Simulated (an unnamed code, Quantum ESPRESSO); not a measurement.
# Band offsets of the CuCl/Si(110) superlattice, 5 + 5 layers, a = 5.336 Å, part 2 of 8

Aim: valence and conduction offsets of the CuCl/Si(110) superlattice, 5 + 5 layers, a = 5.336 Å from the line-up of mean potentials.

Quantum ESPRESSO 7.5; plane-wave DFT, LDA, GBRV ultrasoft pseudopotentials; cross-check by the unnamed code with PAW datasets.

So far: Set-up; The superlattice in the unnamed code, atoms held.

## Step 3: Ground state of bulk CuCl

Each bulk is run alone at the common lattice constant, to place its band edges against its own mean potential.

Level of this step: plane-wave DFT, LDA, GBRV ultrasoft pseudopotentials (Quantum ESPRESSO 7.5).

System of this step: CuCl, zinc blende at a = 5.336 Å. It takes space group F-43m (No. 216, cubic). Conventional cell: a = 5.336 Å, b = 5.336 Å, c = 5.336 Å, α = 90.00°, β = 90.00°, γ = 90.00°. Nearest to Cu lie 4 Cl at 2.31 Å. Cl has 4 Cu at 2.31 Å nearest. Farther neighbours and most contacts between anions are not listed.

The input, a.in:

```
&control
  prefix = 'a'
  outdir = './out'
  pseudo_dir = './pseudo'
  calculation = 'scf'
  tprnfor = .true.
/
&system
  ibrav = 0
  nat = 4
  ntyp = 2
  ecutwfc = 40
  ecutrho = 200
  occupations = 'smearing'
  smearing = 'fd'
  degauss = 0.002
/
&electrons
  conv_thr = 1e-07
  mixing_beta = 0.5
  electron_maxstep = 120
/
ATOMIC_SPECIES
  Cu  63.5460  cu_lda_v1.2.uspp.F.UPF
  Cl  35.4500  cl_lda_v1.4.uspp.F.UPF
CELL_PARAMETERS angstrom
  5.33600000000000 0.00000000000000 0.00000000000000
  0.00000000000000 3.77312178441142 0.00000000000000
  0.00000000000000 0.00000000000000 3.77312178441142
ATOMIC_POSITIONS crystal
  Cu  0.000000000000 0.000000000000 0.000000000000
  Cl  0.250000000000 0.500000000000 0.000000000000
  Cu  0.500000000000 0.500000000000 0.500000000000
  Cl  0.750000000000 0.000000000000 0.500000000000
K_POINTS automatic
  6 8 8 0 0 0
```

Command:

```
$ OMP_NUM_THREADS=1 mpirun -n 4 pw.x -nk 4 -in a.in > a.out
```

Output:

```text
Program PWSCF v.7.5 starts
[citation notice left out]

     Parallel version (MPI & OpenMP), running on       4 processor cores
     Number of MPI processes:                 4
     Threads/MPI process:                     1

     MPI processes distributed on     1 nodes
[...]
Current dimensions of program PWSCF are:
     Max number of different atomic species (ntypx) = 10
     Max number of k-points (npk) =  40000
     Max angular momentum in pseudopotentials (lmaxx) =  4
     Found identity + ( -0.5000 -0.5000 -0.5000) symmetry
     This is a supercell, fractional translations are disabled
     Message from routine setup:
     using ibrav=0 with symmetry is DISCOURAGED, use correct ibrav instead

     K-points division:     npool     =       4
     Subspace diagonalization in iterative solution of the eigenvalue problem:
     a serial algorithm will be used

     G-vector sticks info
     --------------------
     sticks:   dense  smooth     PW     G-vecs:    dense   smooth      PW
     Sum        1145     921    277                24473    17545    2983

     Using Slab Decomposition

     bravais-lattice index     =            0
     lattice parameter (alat)  =      10.0836  a.u.
     unit-cell volume          =     512.6419 (a.u.)^3
     number of atoms/cell      =            4
     number of atomic types    =            2
     number of electrons       =        52.00
     number of Kohn-Sham states=           31
     kinetic-energy cutoff     =      40.0000  Ry
     charge density cutoff     =     200.0000  Ry
     scf convergence threshold =      1.0E-07
     mixing beta               =       0.5000
     number of iterations used =            8  plain     mixing
     Exchange-correlation=  SLA  PZ   NOGX NOGC
                           (   1   1   0   0   0   0   0)

     celldm(1)=  10.083579  celldm(2)=   0.000000  celldm(3)=   0.000000
     celldm(4)=   0.000000  celldm(5)=   0.000000  celldm(6)=   0.000000

     crystal axes: (cart. coord. in units of alat)
               a(1) = (   1.000000   0.000000   0.000000 )
               a(2) = (   0.000000   0.707107   0.000000 )
               a(3) = (   0.000000   0.000000   0.707107 )

     reciprocal axes: (cart. coord. in units 2 pi/alat)
               b(1) = (  1.000000  0.000000  0.000000 )
               b(2) = (  0.000000  1.414214  0.000000 )
               b(3) = (  0.000000  0.000000  1.414214 )

     PseudoPot. # 1 for Cu read from file:
     ./pseudo/cu_lda_v1.2.uspp.F.UPF
     Pseudo is Ultrasoft + core correction, Zval = 19.0
     Generated by new atomic code, or converted to UPF format
     Using radial grid of  867 points,  6 beta functions with:
                l(1) =   0
                l(2) =   0
                l(3) =   1
                l(4) =   1
                l(5) =   2
                l(6) =   2
     Q(r) pseudized with  8 coefficients,  rinner =    1.150   1.150   1.150
                                                       1.150   1.150

     PseudoPot. # 2 for Cl read from file:
     ./pseudo/cl_lda_v1.4.uspp.F.UPF
     Pseudo is Ultrasoft + core correction, Zval =  7.0
     Generated by new atomic code, or converted to UPF format
     Using radial grid of  909 points,  6 beta functions with:
                l(1) =   0
                l(2) =   0
                l(3) =   1
                l(4) =   1
                l(5) =   2
                l(6) =   2
     Q(r) pseudized with  8 coefficients,  rinner =    1.300   1.300   1.300
                                                       1.300   1.300

     atomic species   valence    mass     pseudopotential
     Cu               19.00    63.54600     Cu( 1.00)
     Cl                7.00    35.45000     Cl( 1.00)

      8 Sym. Ops. (no inversion) found

   Cartesian axes

     site n.     atom                  positions (alat units)
         1        Cu     tau(   1) = (   0.0000000   0.0000000   0.0000000  )
         2        Cl     tau(   2) = (   0.2500000   0.3535534   0.0000000  )
         3        Cu     tau(   3) = (   0.5000000   0.3535534   0.3535534  )
         4        Cl     tau(   4) = (   0.7500000   0.0000000   0.3535534  )

     number of k points=    60  Fermi-Dirac smearing, width (Ry)=  0.0020
                       cart. coord. in units 2pi/alat
        k(    1) = (   0.0000000   0.0000000   0.0000000), wk =   0.0052083
        k(    2) = (   0.0000000   0.0000000   0.1767767), wk =   0.0208333
        k(    3) = (   0.0000000   0.0000000   0.3535534), wk =   0.0208333
        k(    4) = (   0.0000000   0.0000000   0.5303301), wk =   0.0208333
        k(    5) = (   0.0000000   0.0000000  -0.7071068), wk =   0.0104167
        k(    6) = (   0.0000000   0.1767767   0.1767767), wk =   0.0208333
        k(    7) = (   0.0000000   0.1767767   0.3535534), wk =   0.0416667
        k(    8) = (   0.0000000   0.1767767   0.5303301), wk =   0.0416667
        k(    9) = (   0.0000000   0.1767767  -0.7071068), wk =   0.0208333
        k(   10) = (   0.0000000   0.3535534   0.3535534), wk =   0.0208333
[...]
k(   60) = (  -0.5000000  -0.7071068  -0.7071068), wk =   0.0052083

     Dense  grid:    24473 G-vectors     FFT dimensions: (  45,  36,  36)

     Smooth grid:    17545 G-vectors     FFT dimensions: (  45,  30,  30)

     Initial potential from superposition of free atoms

     starting charge      50.0000, renormalised to      52.0000

     negative rho (up, down):  3.133E-02 0.000E+00
     Starting wfcs are   34 randomized atomic wfcs

     Self-consistent Calculation

     iteration #  1     ecut=    40.00 Ry     beta= 0.50
     Davidson diagonalization with overlap
     ethr =  1.00E-02,  avg # of iterations =  4.2

     negative rho (up, down):  2.954E-02 0.000E+00

     total energy              =    -872.62670877 Ry
     estimated scf accuracy    <       2.20986290 Ry

     iteration #  2     ecut=    40.00 Ry     beta= 0.50
[...]
negative rho (up, down):  2.919E-02 0.000E+00

[...]
total energy              =    -873.41654451 Ry
     estimated scf accuracy    <       3.26931912 Ry

     iteration #  3     ecut=    40.00 Ry     beta= 0.50
[...]
negative rho (up, down):  2.901E-02 0.000E+00

[...]
total energy              =    -873.71672219 Ry
     estimated scf accuracy    <       0.20860111 Ry

     iteration #  4     ecut=    40.00 Ry     beta= 0.50
[...]
negative rho (up, down):  2.861E-02 0.000E+00

[...]
total energy              =    -873.76347054 Ry
     estimated scf accuracy    <       0.03674667 Ry

     iteration #  5     ecut=    40.00 Ry     beta= 0.50
[...]
negative rho (up, down):  2.844E-02 0.000E+00

[...]
total energy              =    -873.77787946 Ry
     estimated scf accuracy    <       0.04911875 Ry

     iteration #  6     ecut=    40.00 Ry     beta= 0.50
[...]
negative rho (up, down):  2.841E-02 0.000E+00

[...]
total energy              =    -873.77879894 Ry
     estimated scf accuracy    <       0.01046613 Ry

     iteration #  7     ecut=    40.00 Ry     beta= 0.50
[...]
negative rho (up, down):  2.834E-02 0.000E+00

[...]
total energy              =    -873.77899777 Ry
     estimated scf accuracy    <       0.00190324 Ry

     iteration #  8     ecut=    40.00 Ry     beta= 0.50
[...]
negative rho (up, down):  2.826E-02 0.000E+00

[...]
total energy              =    -873.77976237 Ry
     estimated scf accuracy    <       0.00120377 Ry

     iteration #  9     ecut=    40.00 Ry     beta= 0.50
[...]
negative rho (up, down):  2.825E-02 0.000E+00

[...]
total energy              =    -873.77973845 Ry
     estimated scf accuracy    <       0.00035847 Ry

     iteration # 10     ecut=    40.00 Ry     beta= 0.50
[...]
negative rho (up, down):  2.824E-02 0.000E+00

[...]
total energy              =    -873.77976627 Ry
     estimated scf accuracy    <       0.00005609 Ry

     iteration # 11     ecut=    40.00 Ry     beta= 0.50
[...]
negative rho (up, down):  2.824E-02 0.000E+00

[...]
total energy              =    -873.77977236 Ry
     estimated scf accuracy    <       0.00000616 Ry

     iteration # 12     ecut=    40.00 Ry     beta= 0.50
[...]
negative rho (up, down):  2.823E-02 0.000E+00

[...]
total energy              =    -873.77977441 Ry
     estimated scf accuracy    <       0.00000020 Ry

     iteration # 13     ecut=    40.00 Ry     beta= 0.50
[...]
negative rho (up, down):  2.822E-02 0.000E+00

[...]
total energy              =    -873.77977455 Ry
     estimated scf accuracy    <       0.00000010 Ry

     iteration # 14     ecut=    40.00 Ry     beta= 0.50
[...]
negative rho (up, down):  2.822E-02 0.000E+00

[...]
End of self-consistent calculation

          k = 0.0000 0.0000 0.0000 (  2173 PWs)   bands (ev):

  -103.0316-103.0315 -60.9207 -60.9204 -60.9204 -60.9201 -60.9201 -60.9200
    -9.7297  -9.0410   0.5453   2.1946   2.1946   2.2878   2.2878   2.2878
     5.4861   5.6415   5.6415   5.7620   5.8469   6.0712   6.0712   7.3392
     7.3393   7.3393   7.8008  10.6169  11.7592  13.9028  13.9028

          k = 0.0000 0.0000 0.1768 (  2191 PWs)   bands (ev):

  -103.0316-103.0315 -60.9207 -60.9204 -60.9204 -60.9202 -60.9201 -60.9201
    -9.6818  -9.0410   0.6403   2.0020   2.0788   2.2108   2.2766   2.2995
     5.4492   5.6220   5.6455   5.7177   5.8003   6.1408   6.1504   7.0266
     7.2181   7.3102   8.3450  10.9147  11.9824  13.6346  14.0281

          k = 0.0000 0.0000 0.3536 (  2188 PWs)   bands (ev):

  -103.0316-103.0315 -60.9206 -60.9205 -60.9203 -60.9203 -60.9201 -60.9201
    -9.5523  -9.0532   0.8957   1.5847   1.6185   2.2178   2.2526   2.3256
     5.3831   5.5823   5.6642   5.7185   5.8083   6.1579   6.3280   6.6667
     6.8765   7.2151   9.2942  11.4325  12.5087  13.2478  14.3551

          k = 0.0000 0.0000 0.5303 (  2202 PWs)   bands (ev):

  -103.0316-103.0315 -60.9206 -60.9205 -60.9204 -60.9203 -60.9202 -60.9201
    -9.3802  -9.1050   1.0656   1.1940   1.4183   2.0544   2.3022   2.3447
     5.4563   5.5598   5.6384   5.7024   5.9652   6.1103   6.2924   6.4939
     6.5602   7.0449  10.3679  11.7783  12.7152  13.1952  13.9305

          k = 0.0000 0.0000-0.7071 (  2194 PWs)   bands (ev):

  -103.0316-103.0315 -60.9206 -60.9205 -60.9204 -60.9203 -60.9203 -60.9202
    -9.2172  -9.2172   0.9998   0.9998   1.7567   1.7567   2.3378   2.3378
     5.5792   5.5793   5.6545   5.6545   6.0138   6.0138   6.2359   6.2360
     6.8139   6.8139  11.3448  11.3448  13.1466  13.1466  13.6871

          k = 0.0000 0.1768 0.1768 (  2176 PWs)   bands (ev):

  -103.0316-103.0315 -60.9206 -60.9204 -60.9204 -60.9202 -60.9201 -60.9201
    -9.6355  -9.0393   0.7333   1.9021   1.9302   2.1495   2.2714   2.2714
     5.4507   5.5795   5.6164   5.6713   5.8317   6.0619   6.2933   6.9752
     7.1189   7.1189   8.7559  11.2663  12.1523  13.2265  14.3353

[...]
the Fermi energy is     7.5920 ev

!    total energy              =    -873.77977457 Ry
     estimated scf accuracy    <          2.0E-09 Ry
     smearing contrib. (-TS)   =      -0.00000010 Ry
     internal energy E=F+TS    =    -873.77977447 Ry

     The total energy is F=E-TS. E is the sum of the following terms:
     one-electron contribution =    -765.89906368 Ry
     hartree contribution      =     402.74163192 Ry
     xc contribution           =     -95.47044052 Ry
     ewald contribution        =    -415.15190218 Ry

     convergence has been achieved in  14 iterations

     negative rho (up, down):  2.822E-02 0.000E+00

     Forces acting on atoms (cartesian axes, Ry/au):

     atom    1 type  1   force =     0.00000000    0.00000000    0.00000000
     atom    2 type  2   force =     0.00000178    0.00000000    0.00000000
     atom    3 type  1   force =     0.00000000    0.00000000    0.00000000
     atom    4 type  2   force =    -0.00000178    0.00000000    0.00000000

     Total force =     0.000003     Total SCF correction =     0.000011
     SCF correction compared to forces is large: reduce conv_thr to get better values

[...]
=------------------------------------------------------------------------------=
   JOB DONE.
=------------------------------------------------------------------------------=
```

Read from the output:

| Property | Result |
| --- | --- |
| free energy | -11888.3795 eV |
| Fermi energy | 7.592 eV |

The run needed 14 iterations to bring the estimated error under 1e-07 Ry.

(Part 2 of 8 ends here.)

[Logs are printed without paths, hosts, clocks, repeated set-up lines and the standing remarks that a program may print on its own settings, such as how far it seeks lower states.]

[Hosts, paths, dates, database ids (printed as entryN), source tags and the programs' standing remarks are cut or masked in the printed files.]

[Maps of the electrostatic potential energy from the unnamed code leave out the sawtooth potential of an applied field or a dipole correction, so their vacuum need not be flat; planar profiles and work functions include it.]
